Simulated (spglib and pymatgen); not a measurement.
Space group Cmcm (No. 63); a = 4.424 Å, b = 10.126 Å, c = 6.559 Å, α = 90.00°, β = 90.00°, γ = 90.00°

| atom | site | symmetry | x | y | z |
|---|---|---|---|---|---|
| Tb | 4c | m2m | 0.0000 | 0.0892 | 0.2500 |
| Ga | 8f | m.. | 0.0000 | 0.3728 | 0.0550 |
| Pd | 4c | m2m | 0.0000 | 0.2004 | 0.7500 |

Q: Do the factor-group analysis of the Γ-point phonons.

A: Point group mmm, 8 atoms in the primitive cell, 24 modes. Γ = 4Ag + 3B1g + B2g + 4B3g + Au + 4B1u + 4B2u + 3B3u. Acoustic: B1u + B2u + B3u. IR active: 3B1u + 3B2u + 2B3u. Raman active: 4Ag + 3B1g + B2g + 4B3g. Silent: Au. (Labels as in phonopy's character tables, standard setting.)

Coordinates from mp-972423 of the Materials Project (computed, not measured). By spglib and pymatgen, symprec 0.01 Å.
